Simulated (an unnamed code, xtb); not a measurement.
One start relaxed at several levels (xtb for GFN2-xTB, else the unnamed code in def2-TZVP; the unnamed code runs unrestricted): [silole]+ (intended: bonds 3 C–C, 4 C–H, 2 C–Si, 2 H–Si), positions of C2 and Si3 exchanged.

```xyz
11

C     -0.8049    -0.8583     0.6488
C      0.1026     1.1804    -0.7815
Si    -1.3063     0.2046     0.0106
C      1.3164    -0.0883    -0.0876
C      0.6417    -1.0198     0.5947
H     -1.4006    -1.5833     1.1875
H     -2.3622     0.4199    -0.0135
H      0.2732     2.5196    -0.2186
H      0.0499     1.1987    -2.2431
H      2.3891    -0.1106    -0.1913
H      1.1011    -1.8627     1.0940
```
Charge +1, spin multiplicity 2.

Bonds are judged by distance (1.2 times the sum of covalent radii, 1.32 for bridging hydrogen, 1.5 where pieces are held stiffly; atoms across a flat four-ring of two O, N, S or halogen bridges, and doubly bridged s-block atoms, are not joined).

The multiplicity alone is fixed; the levels may sit in different spatial states.

```tsv
level	first stationary point	lowering from it (kcal/mol)	final structure	point group	C–C bonds (Å)	C–Si bonds (Å)	C–H bonds (Å)	lowest mode (cm⁻¹)	rough cost (core-s, shared machine)
GFN2-xTB	minimum	0.0	lost C–C, C–H, Si–C, Si–H …; formed C–Si, C–C, C–H, C–H … (bonds: 3 C–C, 5 C–H, 2 C–Si, 1 H–Si)	Cs	1.377 to 1.490	1.839 to 1.911	1.078 to 1.094	167	-
PBE	minimum	0.0	lost C–C, C–H, Si–C, Si–H …; formed C–Si, C–C, C–H, C–H … (bonds: 3 C–C, 5 C–H, 2 C–Si, 1 H–Si)	Cs	1.400 to 1.495	1.794 to 1.865	1.089 to 1.106	167	600
PBE0	minimum	0.0	lost C–C, C–H, Si–C, Si–H …; formed C–Si, C–C, C–H, C–H … (bonds: 3 C–C, 5 C–H, 2 C–Si, 1 H–Si)	Cs	(withheld)	(withheld)	(withheld)	(withheld)	1000
```

Estimate the withheld PBE0 entries.


- PBE0, C–C bonds (Å): 1.392 to 1.491
- PBE0, C–Si bonds (Å): 1.778 to 1.850
- PBE0, C–H bonds (Å): 1.082 to 1.098
- PBE0, lowest mode (cm⁻¹): 178

GFN2-xTB: The intended structure (bonds 3 C–C, 4 C–H, 2 C–Si, 2 H–Si) lies 27.6 kcal/mol higher at this level.
GFN2-xTB: This xTB method has no spin polarisation; the multiplicity only sets the occupations.
PBE: The intended structure (bonds 3 C–C, 4 C–H, 2 C–Si, 2 H–Si) lies 15.5 kcal/mol higher at this level.
PBE: At the end point <S²> = 0.76.
PBE0: The intended structure (bonds 3 C–C, 4 C–H, 2 C–Si, 2 H–Si) lies 14.9 kcal/mol higher at this level.
PBE0: At the end point <S²> = 0.77.
